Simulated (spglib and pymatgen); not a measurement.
Space group Imma (No. 74); a = 7.146 Å, b = 9.805 Å, c = 5.629 Å, α = β = γ = 90.00°

```json
[
 {"atom": "La", "site": "4e", "symmetry": "mm2", "x": "0.0000", "y": "0.7500", "z": "0.2093"},
 {"atom": "Si", "site": "8h", "symmetry": "m..", "x": "0.0000", "y": "0.0777", "z": "0.3027"},
 {"atom": "Rh", "site": "8f", "symmetry": "2..", "x": "0.2161", "y": "0.0000", "z": "0.0000"},
 {"atom": "Rh", "site": "4c", "symmetry": ".2/m.", "x": "0.2500", "y": "0.2500", "z": "0.2500"}
]
```

### Question
List all atoms of the conventional cell.

### Answer
24 atoms, in fractional coordinates:

| atom | x | y | z |
|---|---|---|---|
| La | 0.0000 | 0.2500 | 0.7907 |
| La | 0.0000 | 0.7500 | 0.2093 |
| La | 0.5000 | 0.2500 | 0.7093 |
| La | 0.5000 | 0.7500 | 0.2907 |
| Si | 0.0000 | 0.0777 | 0.3027 |
| Si | 0.0000 | 0.4223 | 0.3027 |
| Si | 0.0000 | 0.5777 | 0.6973 |
| Si | 0.0000 | 0.9223 | 0.6973 |
| Si | 0.5000 | 0.0777 | 0.1973 |
| Si | 0.5000 | 0.4223 | 0.1973 |
| Si | 0.5000 | 0.5777 | 0.8027 |
| Si | 0.5000 | 0.9223 | 0.8027 |
| Rh | 0.2161 | 0.0000 | 0.0000 |
| Rh | 0.2161 | 0.5000 | 0.0000 |
| Rh | 0.2839 | 0.0000 | 0.5000 |
| Rh | 0.2839 | 0.5000 | 0.5000 |
| Rh | 0.7161 | 0.0000 | 0.5000 |
| Rh | 0.7161 | 0.5000 | 0.5000 |
| Rh | 0.7839 | 0.0000 | 0.0000 |
| Rh | 0.7839 | 0.5000 | 0.0000 |
| Rh | 0.2500 | 0.2500 | 0.2500 |
| Rh | 0.2500 | 0.7500 | 0.7500 |
| Rh | 0.7500 | 0.2500 | 0.2500 |
| Rh | 0.7500 | 0.7500 | 0.7500 |

The structure is the DFT-relaxed one (GGA, GGA+U or r2SCAN) of Materials Project entry mp-1102955. By spglib and pymatgen, symprec 0.01 Å.
